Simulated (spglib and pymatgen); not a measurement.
V2O5: one structure

Input:

```
CELL_PARAMETERS angstrom
      9.98433     0.00000     0.00000
      0.00000     3.57243     0.00000
      0.00000     0.00000     9.97151
ATOMIC_POSITIONS crystal
  V  0.12520 0.75000 0.01538
  V  0.87480 0.25000 0.98462
  V  0.37480 0.25000 0.51538
  V  0.62520 0.75000 0.48462
  V  0.07043 0.25000 0.60480
  V  0.92957 0.75000 0.39520
  V  0.42957 0.75000 0.10480
  V  0.57043 0.25000 0.89520
  O  0.00388 0.75000 0.25344
  O  0.99612 0.25000 0.74656
  O  0.49612 0.25000 0.75344
  O  0.50388 0.75000 0.24656
  O  0.06337 0.75000 0.54329
  O  0.93663 0.25000 0.45671
  O  0.43663 0.25000 0.04329
  O  0.56337 0.75000 0.95671
  O  0.07092 0.25000 0.03547
  O  0.92908 0.75000 0.96453
  O  0.42908 0.75000 0.53547
  O  0.57092 0.25000 0.46453
  O  0.20979 0.75000 0.88012
  O  0.79021 0.25000 0.11988
  O  0.29021 0.25000 0.38012
  O  0.70979 0.75000 0.61988
  O  0.24414 0.25000 0.63977
  O  0.75586 0.75000 0.36023
  O  0.25586 0.75000 0.13977
  O  0.74414 0.25000 0.86023
```

**Question.** Find the space group, the conventional cell and the occupied Wyckoff positions.

**Answer.** Orthorhombic, point group mmm, Pearson symbol oP28; the primitive cell holds 28 atoms. Sites, in one of the equivalent choices of origin:

Space group Pnma (No. 62); a = 9.9843 Å, b = 3.5724 Å, c = 9.9715 Å, α = β = γ = 90.00°

```csv
atom,site,symmetry,x,y,z
V,4c,.m.,0.1252,0.7500,0.0154
V,4c,.m.,0.0704,0.2500,0.6048
O,4c,.m.,0.0039,0.7500,0.2534
O,4c,.m.,0.4366,0.2500,0.0433
O,4c,.m.,0.0709,0.2500,0.0355
O,4c,.m.,0.2902,0.2500,0.3801
O,4c,.m.,0.2441,0.2500,0.6398
```

Structure: Materials Project mp-25288, relaxed with DFT. (spglib and pymatgen; tolerance 0.01 Å.)
